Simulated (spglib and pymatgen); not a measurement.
# Ho6WO12: one structure

```cif
data_Ho18O36W3
_chemical_formula_sum 'Ho18 W3 O36'
_space_group_name_H-M_alt 'R-3 :H'
_space_group_IT_number 148
_space_group_name_Hall '-R 3'
_cell_length_a 10.09990
_cell_length_b 10.09990
_cell_length_c 9.62196
_cell_angle_alpha 90.000
_cell_angle_beta 90.000
_cell_angle_gamma 120.000
loop_
_atom_site_label
_atom_site_type_symbol
_atom_site_symmetry_multiplicity
_atom_site_Wyckoff_symbol
_atom_site_fract_x
_atom_site_fract_y
_atom_site_fract_z
_atom_site_occupancy
Ho1 Ho 18 f 0.12231 0.41249 0.01974 1
W1 W 3 a 0.00000 0.00000 0.00000 1
O1 O 18 f 0.10824 0.63444 0.06793 1
O2 O 18 f 0.18009 0.03977 0.11025 1
```

Problem. Compute the powder pattern for Cu Kα radiation (λ = 1.54184 Å).

Solution. Simulated powder pattern, Cu Kα, λ = 1.54184 Å (kinematic, ideal powder, no thermal factors, no anomalous dispersion; the 30 strongest lines at most, above 1 %, up to 2θ = 90°):

| 2θ (°) | I/Imax (%) | hkl |
|---|---|---|
| 21.08 | 5.0 | (0 1 -1 2) |
| 22.33 | 2.7 | (0 2 -2 1) |
| 27.82 | 32 | (0003) |
| 28.55 | 100 | (3 -1 -2 1) |
| 32.87 | 48 | (1 2 -3 2)+(3 -2 -1 2) |
| 33.09 | 3.5 | (1 1 -2 3)+(2 -1 -1 3) |
| 38.26 | 2.6 | (4 -3 -1 1)+(1 3 -4 1) |
| 41.87 | 3.8 | (3 0 -3 3)+(0 3 -3 3) |
| 42.91 | 2.2 | (0 2 -2 4) |
| 46.70 | 28 | (3 -1 -2 4)+(2 1 -3 4) |
| 47.64 | 28 | (4 1 -5 0)+(1 4 -5 0) |
| 49.20 | 4.5 | (2 3 -5 2)+(5 -3 -2 2) |
| 53.66 | 2.7 | (4 -3 -1 4)+(1 3 -4 4) |
| 55.23 | 13 | (1 2 -3 5)+(3 -2 -1 5) |
| 56.07 | 26 | (5 -4 -1 3)+(4 1 -5 3) |
| 56.49 | 14 | (2 4 -6 1)+(6 -4 -2 1) |
| 57.47 | 2.4 | (0006) |
| 59.09 | 11 | (6 -2 -4 2)+(4 2 -6 2) |
| 59.63 | 2.0 | (6 -1 -5 1)+(5 1 -6 1) |
| 67.43 | 2.9 | (2 3 -5 5)+(5 -3 -2 5) |
| 68.93 | 7.1 | (2 4 -6 4)+(6 -4 -2 4) |
| 73.83 | 2.4 | (5 2 -7 3)+(2 5 -7 3) |
| 74.80 | 3.8 | (3 -1 -2 7)+(2 1 -3 7) |
| 75.88 | 4.8 | (6 -2 -4 5)+(4 2 -6 5) |
| 76.95 | 9.6 | (8 -5 -3 1)+(7 0 -7 1) |
| 77.79 | 6.8 | (5 -4 -1 6)+(4 1 -5 6) |
| 79.20 | 7.0 | (0 7 -7 2)+(5 3 -8 2) |
| 86.01 | 2.6 | (1 2 -3 8)+(3 -2 -1 8) |
| 88.09 | 6.7 | (8 -5 -3 4)+(7 0 -7 4) |
| 88.79 | 3.1 | (3 6 -9 0)+(6 3 -9 0) |

Structure: Materials Project mp-19065, relaxed with DFT. Worked out with spglib and pymatgen to 0.01 Å.
